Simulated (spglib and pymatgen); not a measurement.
```yaml
crystal:
  lattice:
    - [0.00000, 5.25284, 3.44148]
    - [5.23979, 0.00000, 3.44148]
    - [5.23979, 5.25284, 0.00000]
  atoms:
    - { symbol: K, position: [0.24834, 0.24834, 0.75166] }
    - { symbol: K, position: [0.49834, 0.49834, 0.00166] }
    - { symbol: H, position: [0.02943, 0.72969, 0.39871] }
    - { symbol: H, position: [0.72969, 0.02943, 0.84217] }
    - { symbol: H, position: [0.40783, 0.85129, 0.52031] }
    - { symbol: H, position: [0.85129, 0.40783, 0.22057] }
    - { symbol: P, position: [0.76551, 0.76551, 0.23449] }
    - { symbol: P, position: [0.01551, 0.01551, 0.48449] }
    - { symbol: O, position: [0.21493, 0.04963, 0.51829] }
    - { symbol: O, position: [0.04963, 0.21493, 0.21715] }
    - { symbol: O, position: [0.03285, 0.73171, 0.20037] }
    - { symbol: O, position: [0.73171, 0.03285, 0.03507] }
    - { symbol: O, position: [0.72892, 0.02664, 0.70354] }
    - { symbol: O, position: [0.02664, 0.72892, 0.54090] }
    - { symbol: O, position: [0.70910, 0.54646, 0.22336] }
    - { symbol: O, position: [0.54646, 0.70910, 0.52108] }
```

Give it as an XYZ file.


```xyz
16
Lattice="0.0000 5.2528 3.4415 5.2398 0.0000 3.4415 5.2398 5.2528 0.0000" Properties=species:S:1:pos:R:3 pbc="T T T"
K      5.2398     5.2528     1.7093
K      2.6199     2.6264     3.4300
H      5.9126     2.2490     2.6125
H      4.5670     8.2567     2.6125
H      7.1869     4.8754     4.3332
H      3.2927     5.6303     4.3332
P      5.2398     5.2528     5.2690
P      2.6199     2.6264     0.1068
O      2.9758     3.8515     0.9105
O      2.2640     1.4014     0.9105
O      4.8839     1.2251     2.6312
O      0.3559     4.0278     2.6312
O      3.8260     7.5245     2.6002
O      6.6536     2.9812     2.6002
O      4.0337     4.8981     4.3210
O      6.4459     5.6076     4.3210
```

Coordinates from mp-23959 of the Materials Project (computed, not measured). Worked out with spglib and pymatgen to 0.01 Å.
